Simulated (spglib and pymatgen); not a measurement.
**V5SiB2: a form to analyse**

The cell below is in an arbitrary setting: basis, origin, orientation and order of atoms are not standard.

```xyz
16
Lattice="-2.8801 2.8801 -5.3533 -2.8801 2.8801 5.3533 5.7602 0.0000 0.0000" Properties=species:S:1:pos:R:3 pbc="T T T"
B      2.2919     3.1146    -3.5586
B     -2.1418     3.1146     1.7946
B      0.7383     1.5610     1.7946
B     -3.4682     4.4411     1.7946
Si     2.9551     0.8978    -0.8820
Si     0.0751     3.7779    -0.8820
V     -1.8282     4.7547     0.3245
V     -1.8282     2.8010    -5.0287
V      1.9783     2.8010     0.3245
V     -1.8282     2.8010    -2.0885
V      0.0751     3.7779     1.7946
V      1.9783     2.8010     3.2647
V      0.0751     3.7779    -3.5586
V     -0.9018     1.8746     3.2647
V      1.0519     1.8746    -2.0885
V     -0.9018     1.8746     0.3245
```

Task: What is the symmetry of this crystal? Give space group, standard cell and sites.

Result: Tetragonal, point group 4/mmm, Pearson symbol tI32; the primitive cell holds 16 atoms. Sites, in one of the equivalent choices of origin:

Space group I4/mcm (No. 140); a = b = 5.760 Å, c = 10.707 Å, α = β = γ = 90.00°

```csv
atom,site,symmetry,x,y,z
V,16l,..m,0.3304,0.1696,0.1373
V,4c,4/m..,0.0000,0.0000,0.0000
Si,4a,422,0.0000,0.0000,0.2500
B,8h,m.2m,0.1151,0.3849,0.0000
```

The structure is the DFT-relaxed one (GGA, GGA+U or r2SCAN) of Materials Project entry mp-10126. Worked out with spglib and pymatgen to 0.01 Å.
